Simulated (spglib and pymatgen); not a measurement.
```yaml
crystal:
  lattice:
    - [9.36215, 0.00000, 0.00000]
    - [-4.68108, 8.10786, 0.00000]
    - [0.00000, 0.00000, 3.83174]
  atoms:
    - { symbol: Dy, position: [0.66667, 0.33333, 0.00000] }
    - { symbol: Dy, position: [0.33333, 0.66667, 0.50000] }
    - { symbol: Ni, position: [0.05647, 0.61883, 0.00000] }
    - { symbol: Ni, position: [0.56237, 0.94353, 0.00000] }
    - { symbol: Ni, position: [0.38117, 0.43763, 0.00000] }
    - { symbol: Ni, position: [0.27917, 0.12733, 0.00000] }
    - { symbol: Ni, position: [0.84817, 0.72083, 0.00000] }
    - { symbol: Ni, position: [0.87267, 0.15183, 0.00000] }
    - { symbol: Ni, position: [0.42577, 0.04743, 0.50000] }
    - { symbol: Ni, position: [0.62167, 0.57423, 0.50000] }
    - { symbol: Ni, position: [0.95257, 0.37833, 0.50000] }
    - { symbol: Ni, position: [0.09517, 0.88413, 0.50000] }
    - { symbol: Ni, position: [0.78897, 0.90483, 0.50000] }
    - { symbol: Ni, position: [0.11587, 0.21103, 0.50000] }
    - { symbol: As, position: [0.28717, 0.88253, 0.00000] }
    - { symbol: As, position: [0.59537, 0.71283, 0.00000] }
    - { symbol: As, position: [0.11747, 0.40463, 0.00000] }
    - { symbol: As, position: [0.40647, 0.29653, 0.50000] }
    - { symbol: As, position: [0.89007, 0.59353, 0.50000] }
    - { symbol: As, position: [0.70347, 0.10993, 0.50000] }
    - { symbol: As, position: [0.00000, 0.00000, 0.00000] }
```

**Question.** Convert this structure to an XYZ file.

**Answer.** 
```xyz
21
Lattice="9.3622 0.0000 0.0000 -4.6811 8.1079 0.0000 0.0000 0.0000 3.8317" Properties=species:S:1:pos:R:3 pbc="T T T"
Dy     4.6811     2.7026     0.0000
Dy     0.0000     5.4052     1.9159
Ni    -2.3682     5.0174     0.0000
Ni     0.8482     7.6500     0.0000
Ni     1.5199     3.5483     0.0000
Ni     2.0175     1.0324     0.0000
Ni     4.5664     5.8444     0.0000
Ni     7.4593     1.2310     0.0000
Ni     3.7641     0.3846     1.9159
Ni     3.1321     4.6558     1.9159
Ni     7.1471     3.0675     1.9159
Ni    -3.2477     7.1684     1.9159
Ni     3.1508     7.3363     1.9159
Ni     0.0969     1.7110     1.9159
As    -1.4427     7.1555     0.0000
As     2.2371     5.7796     0.0000
As    -0.7944     3.2807     0.0000
As     2.4173     2.4043     1.9159
As     5.5546     4.8123     1.9159
As     6.0714     0.8913     1.9159
As     0.0000     0.0000     0.0000
```

Coordinates from mp-1191758 of the Materials Project (computed, not measured). Worked out with spglib and pymatgen to 0.01 Å.
